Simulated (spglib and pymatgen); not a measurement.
This cell was written in a non-standard basis with a shifted origin.

```yaml
crystal:
  lattice:
    - [-10.92916, -5.88485, 7.22842]
    - [-1.53619, -9.39799, -4.33009]
    - [3.09985, -3.82700, -3.20806]
  atoms:
    - { symbol: Ho, position: [0.70187, 0.05096, 0.48890] }
    - { symbol: Ho, position: [0.56731, 0.05096, 0.85434] }
    - { symbol: Ho, position: [0.82773, 0.05096, 0.11476] }
    - { symbol: Ho, position: [0.44145, 0.05096, 0.22848] }
    - { symbol: Na, position: [0.95441, 0.05096, 0.74144] }
    - { symbol: Na, position: [0.31477, 0.05096, 0.60180] }
    - { symbol: Na, position: [0.07882, 0.05096, 0.36585] }
    - { symbol: Na, position: [0.19036, 0.05096, 0.97739] }
    - { symbol: O, position: [0.05257, 0.59110, 0.26016] }
    - { symbol: O, position: [0.21661, 0.51082, 0.08308] }
    - { symbol: O, position: [0.67647, 0.59110, 0.38406] }
    - { symbol: O, position: [0.90521, 0.63640, 0.56605] }
    - { symbol: O, position: [0.77853, 0.63640, 0.93937] }
    - { symbol: O, position: [0.36397, 0.46552, 0.77719] }
    - { symbol: O, position: [0.49065, 0.46552, 0.40387] }
    - { symbol: O, position: [0.59271, 0.51082, 0.95918] }
```

Task: What is the symmetry of this crystal? Give space group, standard cell and sites.

Result: Monoclinic, point group 2/m, Pearson symbol mS32; the primitive cell holds 16 atoms. Sites, in one of the equivalent choices of origin:

Space group C2/c (No. 15); a = 6.586 Å, b = 13.107 Å, c = 5.878 Å, α = γ = 90.00°, β = 123.03°

```
atom  site  symmetry       x       y       z
----  ----  --------  ------  ------  ------
Na      4e         2  0.0000  0.0558  0.7500
Na      4e         2  0.0000  0.1802  0.2500
Ho      4e         2  0.0000  0.4327  0.2500
Ho      4e         2  0.0000  0.6931  0.2500
O       8f         1  0.2299  0.3119  0.2107
O       8f         1  0.2927  0.0633  0.2908
```

Structure: Materials Project mp-755617, relaxed with DFT. Worked out with spglib and pymatgen to 0.01 Å.
